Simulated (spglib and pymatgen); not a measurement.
## NaCSN structure problem

```
CELL_PARAMETERS angstrom
     13.60970     0.00000     0.00000
      0.00000     4.12141     0.00000
      0.00000     0.00000     5.68074
ATOMIC_POSITIONS crystal
  Na 0.89609 0.25000 0.56728
  Na 0.10391 0.75000 0.43272
  Na 0.60391 0.75000 0.06728
  Na 0.39609 0.25000 0.93272
  C  0.11647 0.25000 0.86914
  C  0.88353 0.75000 0.13086
  C  0.38353 0.75000 0.36914
  C  0.61647 0.25000 0.63086
  S  0.18447 0.25000 0.10524
  S  0.81553 0.75000 0.89476
  S  0.31553 0.75000 0.60524
  S  0.68447 0.25000 0.39476
  N  0.93210 0.75000 0.30523
  N  0.06790 0.25000 0.69477
  N  0.56790 0.25000 0.80523
  N  0.43210 0.75000 0.19477
```

Problem. Convert this structure to an XYZ file.

Solution. 
```xyz
16
Lattice="13.6097 0.0000 0.0000 0.0000 4.1214 0.0000 0.0000 0.0000 5.6807" Properties=species:S:1:pos:R:3 pbc="T T T"
Na    12.1955     1.0304     3.2226
Na     1.4142     3.0911     2.4582
Na     8.2190     3.0911     0.3822
Na     5.3907     1.0304     5.2985
C      1.5851     1.0304     4.9374
C     12.0246     3.0911     0.7434
C      5.2197     3.0911     2.0970
C      8.3900     1.0304     3.5838
S      2.5106     1.0304     0.5978
S     11.0991     3.0911     5.0829
S      4.2943     3.0911     3.4382
S      9.3154     1.0304     2.2425
N     12.6856     3.0911     1.7339
N      0.9241     1.0304     3.9468
N      7.7289     1.0304     4.5743
N      5.8808     3.0911     1.1064
```

Structure: Materials Project mp-6633, relaxed with DFT. (spglib and pymatgen; tolerance 0.01 Å.)
